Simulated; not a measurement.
A run for the program: U-CCSD(T)/cc-pV(D+d)Z on AlF, a point of a bond scan (R = 2.006 Å). Files ending in .json are basis or fitting sets from the Basis Set Exchange.

Input for the program:
```yaml
crystal:
  periodic: [false, false, false]
  atoms:
    - {symbol: Al, position_ang: [-0.00000000, -0.00000000, -0.68383978]}
    - {symbol: F, position_ang: [0.00000000, 0.00000000, 1.32209023]}
basis:
  gaussian:
    orbitals: cc-pV_D+d_Z.json
correlation: {method: ccsd_t, electrons: outside_noble_gas}
scf: {omitted_lower_state_checks: [cluster_reference]}
magnetization: {spin_polarized: true, initial_magnetization: 0}
```

The head of its log:

```
WARN dft: RAYON_NUM_THREADS=1 ignored (pool sized by the plan → 1); use --threads N
Functional definition: HF
these checks for a lower state are left out or cut short: cluster_reference
integrals: 0.01 GiB planned
378 factors; integrals over basis functions are off by at most 8.8e-4 eV
mean field: 0.07 GiB planned
mean field evaluation 1: about -9287.3993 eV, gradient 2.4e1 eV
mean field evaluation 2: about -9287.4099 eV, gradient 2.4e1 eV
mean field evaluation 4: about -9289.7939 eV, gradient 1.3e0 eV
mean field evaluation 8: about -9289.8221 eV, gradient 1.8e-3 eV
mean field evaluation 16: about -9289.7797 eV, gradient 4.7e-1 eV
mean field evaluation 32: about -9289.6069 eV, gradient 1.6e0 eV
mean field -9289.82209894 eV, -341.3946652686 hartree, gradient 9.1e-7 eV, S^2 0.000000; 4 other end points of the search recorded, 0 dependent functions left out
6 core orbitals not correlated
reference -9289.82209894 eV, -341.3946652686 hartree; 5, 5 occupied and 26, 26 virtual orbitals, 378 factors
```

### Question
What total energy does the run end on?

### Answer
-341.6520 hartree (reference determinant -341.3947, T1 diagnostic 0.023).
